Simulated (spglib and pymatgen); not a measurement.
Space group P2₁/c (No. 14); a = 7.4474 Å, b = 7.8469 Å, c = 7.8449 Å, α = γ = 90.00°, β = 116.91°

```
atom  site  symmetry       x       y       z
----  ----  --------  ------  ------  ------
Hf      4e         1  0.0078  0.1629  0.3387
Tl      4e         1  0.5699  0.4708  0.2957
F       4e         1  0.7180  0.2107  0.1591
F       4e         1  0.0052  0.4350  0.2917
F       4e         1  0.0125  0.2098  0.0676
F       4e         1  0.1750  0.5056  0.0726
F       4e         1  0.2982  0.2073  0.4132
```

Question: List all atoms of the conventional cell.

Answer: 28 atoms, in fractional coordinates:

```
atom       x       y       z
----  ------  ------  ------
Hf    0.0078  0.1629  0.3387
Hf    0.0078  0.3371  0.8387
Hf    0.9922  0.6629  0.1613
Hf    0.9922  0.8371  0.6613
Tl    0.4301  0.5292  0.7043
Tl    0.4301  0.9708  0.2043
Tl    0.5699  0.0292  0.7957
Tl    0.5699  0.4708  0.2957
F     0.2820  0.7107  0.3409
F     0.2820  0.7893  0.8409
F     0.7180  0.2107  0.1591
F     0.7180  0.2893  0.6591
F     0.0052  0.0650  0.7917
F     0.0052  0.4350  0.2917
F     0.9948  0.5650  0.7083
F     0.9948  0.9350  0.2083
F     0.0125  0.2098  0.0676
F     0.0125  0.2902  0.5676
F     0.9875  0.7098  0.4324
F     0.9875  0.7902  0.9324
F     0.1750  0.5056  0.0726
F     0.1750  0.9944  0.5726
F     0.8250  0.0056  0.4274
F     0.8250  0.4944  0.9274
F     0.2982  0.2073  0.4132
F     0.2982  0.2927  0.9132
F     0.7018  0.7073  0.0868
F     0.7018  0.7927  0.5868
```

The structure is the DFT-relaxed one (GGA, GGA+U or r2SCAN) of Materials Project entry mp-1212176. By spglib and pymatgen, symprec 0.01 Å.
